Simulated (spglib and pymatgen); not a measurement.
Simulated powder pattern, Cu Kα, λ = 1.54184 Å (kinematic, ideal powder, no thermal factors, no anomalous dispersion; the 14 strongest lines at most, above 1 %, up to 2θ = 90°):

| 2θ (°) | I/Imax (%) |
|---|---|
| 12.70 | 32 |
| 25.56 | 9.4 |
| 33.13 | 21 |
| 33.76 | 17 |
| 38.52 | 100 |
| 38.76 | 19 |
| 42.31 | 7.0 |
| 51.89 | 16 |
| 57.48 | 7.9 |
| 59.18 | 20 |
| 65.51 | 4.2 |
| 70.01 | 15 |
| 72.86 | 15 |
| 73.02 | 17 |

Q: To which candidate does the pattern belong?
(A) Nb2AlC, P6₃/mmc (No. 194), a = b = 3.1226 Å, c = 13.9381 Å, α = β = 90.00°, γ = 120.00°
(B) TiNbC2, R-3m, hexagonal axes (No. 166), a = b = 3.1304 Å, c = 15.2901 Å, α = β = 90.00°, γ = 120.00°
(C) ZrNbC2, R-3m, hexagonal axes (No. 166), a = b = 3.2502 Å, c = 15.9680 Å, α = β = 90.00°, γ = 120.00°
(D) Nb4AlC3, P6₃/mmc (No. 194), a = b = 3.1604 Å, c = 24.3654 Å, α = β = 90.00°, γ = 120.00°

A: A, Nb2AlC, P6₃/mmc (No. 194), a = b = 3.1226 Å, c = 13.9381 Å, α = β = 90.00°, γ = 120.00°

Other candidates: TiNbC2, DFT-relaxed, Materials Project mp-1216707; Nb4AlC3, DFT-relaxed, Materials Project mp-3103; ZrNbC2, DFT-relaxed, Materials Project mp-1215222.

Coordinates from mp-996162 of the Materials Project (computed, not measured). By spglib and pymatgen, symprec 0.01 Å.
